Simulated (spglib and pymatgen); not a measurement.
Simulated powder pattern, Co Kα, λ = 1.79026 Å (kinematic, ideal powder, no thermal factors, no anomalous dispersion; the 14 strongest lines at most, above 1 %, up to 2θ = 90°):

```
2θ (°)  I/Imax (%)
------  ----------
24.09           24
32.50           17
37.85           73
38.54           76
41.05           49
41.97           92
43.88          100
46.39           38
48.02           68
49.73           34
51.62           25
52.00           37
78.01           35
78.05           17
```

Problem. Pick the candidate that matches the pattern.
(A) TmInPd, P-62m (No. 189), a = b = 7.6542 Å, c = 3.7362 Å, α = β = 90.00°, γ = 120.00°
(B) TmSiPd2, Pnma (No. 62), a = 7.2110 Å, b = 6.9361 Å, c = 5.4592 Å, α = β = γ = 90.00°
(C) Tm(CoSi)2, I4/mmm (No. 139), a = b = 3.8234 Å, c = 9.6187 Å, α = β = γ = 90.00°
(D) TmZnPd, P-62m (No. 189), a = b = 7.1515 Å, c = 3.8207 Å, α = β = 90.00°, γ = 120.00°

Solution. B, TmSiPd2, Pnma (No. 62), a = 7.2110 Å, b = 6.9361 Å, c = 5.4592 Å, α = β = γ = 90.00°

Other candidates: Tm(CoSi)2, DFT-relaxed, Materials Project mp-3262; TmInPd, DFT-relaxed, Materials Project mp-1078235; TmZnPd, DFT-relaxed, Materials Project mp-1079471.

Coordinates from mp-1188299 of the Materials Project (computed, not measured). (spglib and pymatgen; tolerance 0.01 Å.)
